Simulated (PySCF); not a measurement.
Gas-phase reaction: 2 GaOH + 2 F + O = Ga2O + 2 HOF

Method: PySCF energies (xtb for GFN2) plus ideal-gas RRHO corrections (1 bar). † marks an energy on the PBE0/def2-TZVP geometry and frequencies; other levels use their own. MP2 and CCSD(T) freeze the core. 6-31G* has spherical d functions here. Open shells (unrestricted): F (multiplicity 2, electronic degeneracy 6), O (multiplicity 3, electronic degeneracy 9); the rest are closed-shell singlets. GFN2 has no spin-polarisation term. Spin-orbit splitting is ignored; it lowers the true energy and changes the entropy of F, O. Ga: all electrons, no relativistic terms. GaOH: computed as isolated molecules; such fragments, hydroxides, amides, oligomers or adducts are transient or little studied in the gas. MP2 isn't extrapolated to the basis-set limit; its ΔH°(298 K) is -343.0 kJ in def2-SVP and -385.9 kJ in def2-TZVPP. CCSD(T) isn't extrapolated to the basis-set limit; its ΔH°(298 K) is -306.3 kJ in def2-SVP and -339.6 kJ in def2-TZVPP. The harmonic model lacks anharmonicity and excited electronic states, which grow with temperature; levels with a mode under 35 cm⁻¹ are left out. Soft modes under 120 cm⁻¹ make the harmonic entropy rough for Ga2O. Warning, point group unlike the PBE0 one: GaOH (GFN2-xTB).

```csv
level,"ΔE electronic, kJ","ΔH°(298 K), kJ","ΔS°(298 K), J/K","ΔG°(2500 K), kJ"
CCSD(T)/def2-SVP†,-323,-306,-238,331
GFN2-xTB,-710,-705,-215,-116
HF/6-31G*,136,156,-233,784
HF/def2-TZVP†,146,163,-238,799
M06-2X/def2-TZVP†,-373,-356,-238,281
MP2/def2-TZVPP†,-402,-386,-238,251
PBE/def2-TZVP†,-494,-477,-238,160
PBE0/def2-TZVP,-376,-360,-238,277
```
ΔH° is lowest at GFN2-xTB and highest at HF/def2-TZVP†. No reference value is set beside these.
